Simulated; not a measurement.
# Step by step: formation energy of BePd (CsCl type, Pm-3m) from the elements

This concerns the formation energy of BePd (CsCl type, Pm-3m) from the elements. Reaction: Be (hcp) + Pd (fcc) → BePd (CsCl type). The sign is products less reactants. The value is per atom of the solid.

BePd (CsCl type, Pm-3m), 2 atoms in the cell; this is a cell from a database of computed structures that this text hasn't matched to a measured one. Conventional cell: a = b = c = 2.8294 Å, α = β = γ = 90.00°.

Method: PAW, neutral cells at 0 K with nuclei at rest, on structures from PBE. The program runs with its default PAW set. Other levels take these structures. The lattices are those relaxed with PBE, so at other levels the solids can be strained, which adds to the spread. A dispersion term (D3(BJ), or D4 for r2SCAN) was computed beside these levels and is taken off wherever the name lacks it.

Total energies of the cells in eV, at zero smearing width. They compare only within one column; the weights balance every element.

```json
[
 {"cell": "BePd (CsCl type)", "atoms": "2", "weight": "+2", "PBE": "-7066.77131", "RPBE": "-7075.37899"},
 {"cell": "Be (hcp)", "atoms": "2", "weight": "−1", "PBE": "-185.52910", "RPBE": "-187.35906"},
 {"cell": "Pd (fcc)", "atoms": "1", "weight": "−2", "PBE": "-6972.85307", "RPBE": "-6980.57067"}
]
```

PBE: 2 × (-7066.77131) − (-185.52910) − 2 × (-6972.85307) = -2.307 eV; dividing by 4 atoms gives -0.58 eV/atom.

RPBE: 2 × (-7075.37899) − (-187.35906) − 2 × (-6980.57067) = -2.258 eV; dividing by 4 atoms gives -0.56 eV/atom.

What follows from the PBE value: A formula unit of BePd has 2 atoms, so it forms with -0.5768 × 2 = -1.154 eV, or -111.3 kJ/mol at 96.485 kJ/mol per eV.
